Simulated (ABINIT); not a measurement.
Checking a run of ABINIT on Li3SbS4 (P-43m, 8 atoms in the cell). The aim is a self-consistent single point with DFT, LDA (PW92), plane waves, norm-conserving pseudopotentials (PseudoDojo nc-sr-04 LDA standard).

Cell that was meant: a = 6.1621 Å, b = 6.1621 Å, c = 6.1621 Å, α = 90.00°, β = 90.00°, γ = 90.00°.

Part of the input:

```
         9.0788333296    9.0788333296    2.5657724339
         9.0788333296    2.5657724339    9.0788333296
ecut 42 Ha
boxcutmin 1
ixc 7
occopt 7
tsmear 0.05 eV
```

Log, with long lists cut:

```
 Symmetries : space group P-4 3 m (#215); Bravais cP (primitive cubic)

 -outvars: echo values of preprocessed input variables --------
   [... lines left out ...]
  See https://wiki.abinit.org/doku.php?id=howto:troubleshooting#incorrect_initial_geometry .

12 -1012 1 -1 1944                            pspcod,pspxc,lmax,lloc,mmax
     nproj     2     2     0

12 -1012 2 -1 1418                            pspcod,pspxc,lmax,lloc,mmax
     nproj     2     2     2

12 -1012 2 -1 1132                            pspcod,pspxc,lmax,lloc,mmax
     nproj     2     2     2

   3.29410410E+03                                ecore*ucvol(ha*bohr**3)

_setup2: Arith. and geom. avg. npw (full set) are   20506.852   20506.825
--- !BeginCycle
solver: {iscf: 7, nstep: 60, nline: 4, wfoptalg: 0, }
tolerances: {tolvrs: 1.00E-12, }
...

     iter   Etot(hartree)      deltaE(h)  residm     vres2
 ETOT  1  -154.08812294460    -1.541E+02 7.073E-01 1.383E+02
 ETOT  2  -156.42818412914    -2.340E+00 1.469E-02 8.048E+01
 ETOT  3  -156.49146485961    -6.328E-02 6.978E-03 4.269E+00
 ETOT  4  -156.49334911437    -1.884E-03 1.852E-03 6.716E-01
 ETOT  5  -156.49349535139    -1.462E-04 2.116E-03 1.771E-01
   [... 5 lines left out ...]
 ETOT 11  -156.49352085791    -1.668E-11 1.332E-04 5.604E-09
 ETOT 12  -156.49352085792    -2.728E-12 1.804E-04 1.448E-10
 ETOT 13  -156.49352085791     4.576E-12 6.199E-05 4.297E-12
 ETOT 14  -156.49352085792    -1.086E-11 7.248E-05 2.381E-13
 At SCF step   14       vres2   =  2.38E-13 < tolvrs=  1.00E-12 =>converged.

 Cartesian components of stress tensor (hartree/bohr^3)
  sigma(1 1)=  6.33578985E-05  sigma(3 2)=  0.00000000E+00
  sigma(2 2)=  6.33578985E-05  sigma(3 1)=  0.00000000E+00
  sigma(3 3)=  6.33578985E-05  sigma(2 1)=  0.00000000E+00

 ----iterations are completed or convergence reached----

 reduced coordinates (array xred) for    8 atoms
       0.000000000000      0.000000000000      0.500000000000
       0.500000000000      0.000000000000      0.000000000000
       0.000000000000      0.500000000000      0.000000000000
       0.000000000000      0.000000000000      0.000000000000
       0.220340001220      0.220340001220      0.220340001220
   [... lines left out ...]
 Fermi (or HOMO) energy (hartree) =  -0.00653   Average Vxc (hartree)=  -0.27037
 Fermi (or HOMO) energy (eV) =  -0.17775   Average Vxc (eV)=  -7.35711
total_energy        : -1.56493520857923E+02
   [... lines left out ...]
total_energy_eV     : -4.25840526766786E+03
band_energy         : -2.66529126171273E+01
...

-Cartesian components of stress tensor (GPa)         [Pressure= -1.8641E+00 GPa]
- sigma(1 1)=  1.86405341E+00  sigma(3 2)=  0.00000000E+00
- sigma(2 2)=  1.86405341E+00  sigma(3 1)=  0.00000000E+00
- sigma(3 3)=  1.86405341E+00  sigma(2 1)=  0.00000000E+00

 Calculation completed.
```

Task: Is this run sound? If not, what is wrong?

Result: The results can be used. The input holds a density cutoff or grid that is too coarse, which can do harm: the charge density holds wave vectors up to twice those of the orbitals (four times the energy cutoff), and augmentation charges need more still. Here it did none. The run converged in 14 iterations, and against the sound input the free energy stays essentially unchanged (within 1 meV/atom), the pressure moves little (-1.88 to -1.86 GPa), the largest force stays at 0.432 eV/Å and the gap on the mesh stays at 2.494 eV.

An input that runs soundly differs in these lines (not the only fix; some lines may just follow from the change or write a value another way):
```diff
-boxcutmin 1
```

With that input, the run converged in 15 iterations: free energy E − TS -4258.41 eV; top of the valence band (on the code's own zero) -1.06 eV; gap on the k-point mesh 2.49 eV; pressure -1.88 GPa; largest force (vector length) 0.432 eV/Å (DFT, LDA (PW92), plane waves, norm-conserving pseudopotentials (PseudoDojo nc-sr-04 LDA standard)).

On the sound input: the starting cell comes from a database of computed structures (which also holds hypothetical and non-ambient phases and stackings), without a prior relaxation at this level. Spin-orbit coupling is off.
